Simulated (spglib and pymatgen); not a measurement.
Space group I4/mmm (No. 139); a = b = 3.940 Å, c = 9.485 Å, α = β = γ = 90.00°

| atom | site | symmetry | x | y | z |
|---|---|---|---|---|---|
| Nd | 2a | 4/mmm | 0.0000 | 0.0000 | 0.0000 |
| Ni | 4d | -4m2 | 0.0000 | 0.5000 | 0.2500 |
| P | 4e | 4mm | 0.0000 | 0.0000 | 0.3706 |

Problem. List the spots of the zero-order Laue zone for the beam along [211].

Solution. one of each Friedel pair, out to 0.92 1/Å (kinematic intensities, thin crystal, no double diffraction; above 0.5 % of the strongest):

```
hkl      g (1/Å)  d (Å)  I (%)
-------  -------  -----  -----
0 1 -1     0.275  3.639     33
2 -1 -3    0.650  1.539    100
2 0 -4     0.660  1.515     77
2 1 -5     0.775  1.291     56
0 3 -3     0.824  1.213     55
2 -3 -1    0.921  1.086    6.3
```

Structure: Materials Project mp-569974, relaxed with DFT. Worked out with spglib and pymatgen to 0.01 Å.
